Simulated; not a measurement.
C3H7BCl2 (SMILES CC(C)B(Cl)Cl), singlet, geometry from GFN2-xTB; CASSCF(4,6)/STO-3G.

Here is a job for the program.
Input for the program:
```yaml
crystal:
  periodic: [false, false, false]
  atoms:
    - {symbol: B, position_ang: [0.13937413, 0.03139967, 0.35410492]}
    - {symbol: Cl, position_ang: [-0.57727444, -1.11155899, 1.41350584]}
    - {symbol: Cl, position_ang: [0.74341789, 1.48992363, 1.03787561]}
    - {symbol: C, position_ang: [0.27614471, -0.23857879, -1.21652850]}
    - {symbol: C, position_ang: [-0.17117171, 0.97286664, -2.05322824]}
    - {symbol: C, position_ang: [-0.45514030, -1.49829502, -1.69482696]}
    - {symbol: H, position_ang: [1.34534760, -0.38249878, -1.42715720]}
    - {symbol: H, position_ang: [0.01646634, 0.78802929, -3.10804994]}
    - {symbol: H, position_ang: [-1.23546952, 1.15139336, -1.92017167]}
    - {symbol: H, position_ang: [0.36818279, 1.86810188, -1.75621687]}
    - {symbol: H, position_ang: [-0.10691706, -2.37565097, -1.15633600]}
    - {symbol: H, position_ang: [-0.28230124, -1.65324978, -2.75717093]}
    - {symbol: H, position_ang: [-1.52561454, -1.40127897, -1.53140442]}
basis:
  gaussian:
    orbitals: STO-3G
hamiltonian:
  xc: hf
magnetization: {spin_polarized: false}
correlation: {active_space: {window: {electrons: 4, orbitals: 6}}}
```

What the program printed (banner, timings and long lists left out):

```
Functional definition: HF
576 factors; integrals over basis functions are off by at most 9.3e-5 eV
mean field evaluation 1: about -28567.0463 eV, gradient 2.5e1 eV
mean field evaluation 2: about -28567.3054 eV, gradient 2.5e1 eV
mean field evaluation 4: about -28570.0809 eV, gradient 1.6e0 eV
mean field evaluation 8: about -28570.0929 eV, gradient 2.1e-5 eV
mean field -28570.09291929 eV, -1049.9315492793 hartree, gradient 6.3e-7 eV, S^2 0.000000; 0 other end points of the search recorded, 0 dependent functions left out
reference -28570.09291929 eV, -1049.9315492793 hartree; 32, 32 occupied and 13, 13 virtual orbitals, 576 factors
state -28570.98017979 eV, -1049.9641555013 hartree
Total energy: -28570.98017979 eV, -1049.9641555013 hartree
```
